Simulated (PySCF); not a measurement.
Gas-phase reaction: 2 SnCl₂ + 2 F = SnCl₄ + SnF₂

Computed with PySCF and rigid-rotor harmonic-oscillator thermochemistry at 1 bar. † marks an energy on the PBE0/def2-TZVP geometry and frequencies. CCSD(T) freezes the core. Open shells (unrestricted): F (multiplicity 2, electronic degeneracy 6); the rest are closed-shell singlets. Spin-orbit splitting is ignored; it lowers the true energy and changes the entropy of F. B3LYP is the form with VWN-RPA correlation. Sn: scalar-relativistic def2 core potential, no spin-orbit coupling. CCSD(T) isn't extrapolated to the basis-set limit; its ΔH°(298 K) is -696.2 kJ in def2-SVP and -736.1 kJ in def2-TZVPP. The harmonic model lacks anharmonicity and excited electronic states, which grow with temperature; levels with a mode under 35 cm⁻¹ are left out. Soft modes under 120 cm⁻¹ make the harmonic entropy rough for SnCl₂, SnCl₄.

ΔH° and ΔS° at 298 K: B3LYP/def2-TZVP† -705 kJ, -283 J/K; BLYP/def2-TZVP† -717 kJ, -283 J/K; CCSD(T)/def2-SVP† -696 kJ, -283 J/K.

Question: With the heat capacities included, give log10 K (1 bar) at 500, 800, 1200, 1600, 2000 K from B3LYP/def2-TZVP†, BLYP/def2-TZVP†, CCSD(T)/def2-SVP†.

Answer: 
```csv
T (K),B3LYP/def2-TZVP†,BLYP/def2-TZVP†,CCSD(T)/def2-SVP†
500,58.9,60.1,58.0
800,31.3,32.1,30.7
1200,16.0,16.5,15.6
1600,8.4,8.8,8.1
2000,3.9,4.2,3.6
```
